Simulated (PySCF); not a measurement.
Computed shifts of a molecule C4H7FO, PBE/pcSseg-1 (PySCF), GIAO, gas phase, equivalent atoms averaged, in ppm (number of nuclei): ¹³C: 88.0 (1), 75.2 (1), 15.7 (1), 13.6 (1). ¹⁹F: -239.0 (1). ¹H: 5.10 (1), 3.29 (1), 1.35 (1), 1.28 (1), 1.28 (1), 1.08 (1), 0.81 (1). References: ¹⁷O against H2O (σ = 334.3 ppm); ¹³C against TMS (σ = 182.0 ppm); ¹⁹F against CFCl3 (σ = 133.6 ppm); ¹H against TMS (σ = 31.49 ppm), references at their B3LYP-D3(BJ)/def2-TZVP geometries, non-relativistic. Geometry: TPSSh-D3(BJ)/def2-SVP. The values are those of a single conformer.

Task: Identify the compound among the candidates.
A) OCC1(F)CC1
B) CC1(F)COC1
C) O[C@H]1CC[C@@H]1F
D) COC1(F)CC1

Result: A, OCC1(F)CC1
